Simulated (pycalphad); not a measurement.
Computed with pycalphad from the COST 507 light-alloy database (1999), at 1 atm. These are 1990s assessments: newer ones move some temperatures and phases. Phase fractions are per mole of atoms.

**Question.** Give the equilibrium state of Zn-0.54Al (at.%) at 425 K.

**Answer.** HCP_ZN, fraction 0.998, with 0.31 Al at.%; FCC_A1, fraction 0.002, with 96.5 Al at.%.

FCC_A1 is fcc; HCP_ZN is hcp (Zn).
